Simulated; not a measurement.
Eight cases of atomisation energy with Al to Br (electronic energies, kJ/mol), geometries: B3LYP-D3(BJ)/def2-TZVP. Functionals by the program in def2-TZVPD; columns hold the difference against the high level (AFQMC by cisd_afqmc): A = CCSD(T)/CBS(cc-pV(Q+d)Z,cc-pV(5+d)Z) + [CCSDT(Q) - CCSD(T)]/cc-pV(5+d)Z + [CCSDTQ - CCSDT(Q)]/cc-pV(D+d)Z + core + X2C; B = CCSD(T)/CBS(cc-pV(Q+d)Z,cc-pV(5+d)Z) + [CCSDT(Q) - CCSD(T)]/cc-pV(Q+d)Z + [CCSDTQ - CCSDT(Q)]/cc-pV(D+d)Z + core + X2C; C = CCSD(T)/CBS(cc-pV(Q+d)Z,cc-pV(5+d)Z) + [CCSDT(Q) - CCSD(T)]/cc-pV(T+d)Z + core + X2C; D = CCSD(T)/CBS(cc-pV(T+d)Z,cc-pV(Q+d)Z) + [CCSDT(Q) - CCSD(T)]/cc-pV(D+d)Z + core + X2C; E = CCSD(T)/CBS(cc-pVQZ,cc-pV5Z) + [CCSDT(Q) - CCSD(T)]/cc-pVQZ + [CCSDTQ - CCSDT(Q)]/cc-pVDZ; F = CCSD(T)/CBS(cc-pVQZ,cc-pV5Z) + [CCSDT(Q) - CCSD(T)]/cc-pVTZ + [CCSDTQ - CCSDT(Q)]/cc-pVDZ. The cases were drawn at random from those of this class that have a high level and all functionals, leaving out states under which another spin lies or may lie. Left out are anions, K, Ca, elements past Kr, ionisation of Li, Na and Mg, pi-pi* triplets of linear molecules and other triplets made from a closed-shell parent. Runs that doubt their state, and full CI more than 15 mEh from coupled cluster, are set aside; a case stays where another high level and all functionals remain. AFQMC serves as high level only in triple zeta or larger, with a steady walk, a bar under 0.8 kcal/mol and agreement with other high levels or trials where they ran; where none ran, an unstable determinant or (outside 3d species) a high T1 diagnostic also bars it, so strongly correlated cases are thinned. No case was kept or dropped by the size of a functional's miss. Each difference is the functional minus the high level; affinities count positive where energy is released, gaps as the second state minus the first. Open shells are spin-unrestricted; no spin-orbit coupling. Correlated methods leave the cores frozen (noble-gas shells, and filled d and f shells in the p block). Rows without X2C or -DK are non-relativistic. CBS(X,Y): correlation extrapolated as X^-3, Hartree-Fock from the larger set (Q,5: extrapolated as (X+1)exp(-9√X)). A bracket is a step between two methods taken in the basis named. Functionals run without relativity, which enters their misses. Double hybrids freeze cores in their MP2 part. '+ core + X2C': CCSD(T) terms for core correlation (cc-pwCVTZ, 1s frozen past Ne) and scalar relativity (cc-pVTZ-DK). For partners of very few electrons the exact lower level stands in for a higher one. The UHF reference of OSe (O=[Se], triplet) is spin-contaminated (<S^2> up to 0.07 over the pure value in the sets run). The determinant of OSe (O=[Se], triplet) is a saddle point of the SCF energy; a lower one exists, which strains HF and MP2.

```
case                           level   value
-----------------------------  -----  ------
CH4O2Si (SMILES O=C(O)[SiH3])      D  2967.0
SiF (SMILES F[Si], doublet)        B   594.6
C2H5Cl (SMILES CCCl)               D  2901.5
GeF2 (SMILES [F][Ge][F])           F  1094.1
GaH2F (SMILES [F][GaH2])           E  1056.1
AlCl (SMILES [Al][Cl])             A   512.4
SF2 (SMILES FSF)                   C   740.6
SeO (SMILES O=[Se], triplet)       E   445.2
```

Question: Predict the difference of PBE, B2PLYP, PBE0 for each case and sum up.

Answer: 
| case | PBE | B2PLYP | PBE0 |
|---|---|---|---|
| CH4O2Si (SMILES O=C(O)[SiH3]) | 52.7 | -47.4 | -37.0 |
| SiF (SMILES F[Si], doublet) | 12.9 | -5.3 | -16.9 |
| C2H5Cl (SMILES CCCl) | 28.2 | -47.6 | -2.9 |
| GeF2 (SMILES [F][Ge][F]) | 26.1 | -15.4 | -41.5 |
| GaH2F (SMILES [F][GaH2]) | -25.3 | -29.4 | -43.7 |
| AlCl (SMILES [Al][Cl]) | -5.8 | -15.1 | -14.5 |
| SF2 (SMILES FSF) | 61.0 | -20.7 | -17.1 |
| SeO (SMILES O=[Se], triplet) | 66.2 | 4.7 | -3.4 |
PBE: mean +27.0, mean absolute 34.8, median absolute 27.1, largest +66.2; B2PLYP: mean -22.0, mean absolute 23.2, median absolute 18.0, largest -47.6; PBE0: mean -22.1, mean absolute 22.1, median absolute 17.0, largest -43.7 kJ/mol. PBE lies above in 6 and below in 2 of the eight.
